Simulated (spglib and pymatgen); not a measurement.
Space group P6₃/mmc (No. 194); a = 7.355 Å, b = 7.355 Å, c = 5.860 Å, α = 90.00°, β = 90.00°, γ = 120.00°

```csv
atom,site,symmetry,x,y,z
Sm,6h,mm2,0.1691,0.3383,0.2500
Ho,2d,-6m2,0.6667,0.3333,0.2500
```

All Sm atoms are moved by 0.15 Å along [110], the rest is kept.

Q: What space group results, and how do the sites split?

A: Orthorhombic, point group mm2 (order 4, from 24), Pearson symbol oS16. (No energy is implied.) Sites in one of the equivalent settings:

Space group Ama2 (No. 40); a = 5.860 Å, b = 12.740 Å, c = 7.355 Å, α = 90.00°, β = 90.00°, γ = 90.00°

```
atom  site  symmetry       x       y       z
----  ----  --------  ------  ------  ------
Sm      4b       m..  0.7500  0.0846  0.2741
Sm      4b       m..  0.2500  0.4154  0.2667
Sm      4b       m..  0.2500  0.1691  0.0204
Ho      4b       m..  0.2500  0.1667  0.5000
```

Coordinates from mp-979899 of the Materials Project (computed, not measured). Worked out with spglib and pymatgen to 0.01 Å.
